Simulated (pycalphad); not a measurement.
Effect of Sn content in Al-Sn-Zn

Source of the numbers: pycalphad with the COST 507 light-alloy database (1999); pressure 1 atm. These are 1990s assessments: newer ones move some temperatures and phases. Phase fractions are per mole of atoms.

Problem. One of these alloys has its liquidus at 624 °C, its solidus at 197 °C, and holds fcc 0.99, liquid 0.01 at 287 °C. Which?
A) Al-6.411Sn-18.41Zn (wt.%)
B) Al-8.387Sn-18.11Zn (wt.%)
C) Al-2.185Sn-19.04Zn (wt.%)
D) Al-12.19Sn-17.55Zn (wt.%)

Solution. C, Al-2.185Sn-19.04Zn (wt.%). The others: Al-6.411Sn-18.41Zn (wt.%), liquidus 618, solidus 197; Al-8.387Sn-18.11Zn (wt.%), liquidus 615, solidus 197; Al-12.19Sn-17.55Zn (wt.%), liquidus 610, solidus 197
